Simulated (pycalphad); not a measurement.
CALPHAD calculation (pycalphad, COST 507 light-alloy database (1999)), 1 atm. The data set is of 1999 and partly superseded.

Al-0.37Zn-0.78Sn (at.%): equilibrium cooling sequence

```json
[
 {"T (K)": "927.1", "phases above": "LIQUID", "phases below": "FCC_A1 + LIQUID"},
 {"T (K)": "499.7", "phases above": "FCC_A1 + LIQUID", "phases below": "BCT_A5 + FCC_A1"}
]
```

Changes were sought between steps of 20 K, so a narrower field can be missed.

FCC_A1 is fcc; BCT_A5 is bct (Sn).
